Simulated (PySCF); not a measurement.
**HBr2Ge, SMILES `[GeH]([Br])[Br]` (charge 0, multiplicity 2)**

The numbers are results of ωB97X-D3(BJ)/def2-TZVP // B3LYP-D3(BJ)/def2-SVP run with PySCF 2.14.0, not measurements.

highest occupied spin orbital: -9.26 eV
dipole moment: 1.74 D
total energy: -7225.7517 Ha
cost: about 4 core-minutes (a rough figure)

Bonds (Å): Br1–Ge2 2.341, Ge2–Br3 2.341, Ge2–H4 1.568. Bond angles (°): Br1–Ge2–Br3 109.6, Br1–Ge2–H4 106.4, Br3–Ge2–H4 106.4.
Charge 0, spin multiplicity 2.
